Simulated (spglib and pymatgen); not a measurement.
Simulated powder pattern, Fe Kα, λ = 1.93735 Å (kinematic, ideal powder, no thermal factors, no anomalous dispersion; the 14 strongest lines at most, above 1 %, up to 2θ = 90°):

```csv
2θ (°),I/Imax (%)
33.01,5.4
37.15,8.2
50.53,100
53.55,42
64.36,4.2
69.24,10
79.15,15
81.29,2.5
88.46,2.1
```

**Question.** To which candidate does the pattern belong?
A. TaRu, P4/mmm (No. 123), a = b = 3.0410 Å, c = 3.4098 Å, α = β = γ = 90.00°
B. TaAs, I4₁md (No. 109), a = b = 3.4436 Å, c = 11.7359 Å, α = β = γ = 90.00°
C. TaS2, Fmm2 (No. 42), a = 3.3435 Å, b = 22.8620 Å, c = 5.7915 Å, α = β = γ = 90.00°
D. TaS2, P6₃/mmc (No. 194), a = b = 3.3390 Å, c = 17.5855 Å, α = β = 90.00°, γ = 120.00°

**Answer.** A, TaRu, P4/mmm (No. 123), a = b = 3.0410 Å, c = 3.4098 Å, α = β = γ = 90.00°

Other candidates: TaAs, DFT-relaxed, Materials Project mp-1936; TaS2, DFT-relaxed, Materials Project mp-1411; TaS2, DFT-relaxed, Materials Project mp-1072086.

Structure: Materials Project mp-1601, relaxed with DFT. By spglib and pymatgen, symprec 0.01 Å.
